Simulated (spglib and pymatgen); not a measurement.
```cif
data_H24K8O40Se4Te4
_chemical_formula_sum 'K8 Te4 H24 Se4 O40'
_space_group_name_H-M_alt 'Cc'
_space_group_IT_number 9
_space_group_name_Hall 'C -2yc'
_cell_length_a 11.71629
_cell_length_b 6.52574
_cell_length_c 13.99733
_cell_angle_alpha 90.000
_cell_angle_beta 106.498
_cell_angle_gamma 90.000
loop_
_atom_site_label
_atom_site_type_symbol
_atom_site_symmetry_multiplicity
_atom_site_Wyckoff_symbol
_atom_site_fract_x
_atom_site_fract_y
_atom_site_fract_z
_atom_site_occupancy
K1 K 4 a 0.43830 0.19500 0.11660 1
K2 K 4 a 0.23720 0.28700 0.40200 1
Te1 Te 4 a 0.33670 0.74870 0.26200 1
H1 H 4 a 0.19460 0.50970 0.15630 1
H2 H 4 a 0.42390 0.69960 0.12390 1
H3 H 4 a 0.49410 0.47910 0.32820 1
H4 H 4 a 0.18270 0.01940 0.19280 1
H5 H 4 a 0.24830 0.20560 0.90100 1
H6 H 4 a 0.48000 0.01470 0.87050 1
Se1 Se 4 a 0.08730 0.21720 0.01240 1
O1 O 4 a 0.18490 0.60610 0.21030 1
O2 O 4 a 0.35210 0.22130 0.62650 1
O3 O 4 a 0.41910 0.48560 0.27170 1
O4 O 4 a 0.25760 0.01530 0.24940 1
O5 O 4 a 0.32130 0.71970 0.39740 1
O6 O 4 a 0.48850 0.11140 0.81620 1
O7 O 4 a 0.47000 0.13190 0.46430 1
O8 O 4 a 0.05150 0.06560 0.09700 1
O9 O 4 a 0.12180 0.07790 0.92240 1
O10 O 4 a 0.20660 0.35980 0.06530 1
```

Task: Do the factor-group analysis of the Γ-point phonons.

Result: Point group m, 40 atoms in the primitive cell, 120 modes. Γ = 60A' + 60A''. Acoustic: 2A' + A''. IR active: 58A' + 59A''. Raman active: 58A' + 59A''. Silent: none. (Labels as in phonopy's character tables, standard setting.)

The structure is the DFT-relaxed one (GGA, GGA+U or r2SCAN) of Materials Project entry mp-863010. Worked out with spglib and pymatgen to 0.01 Å.
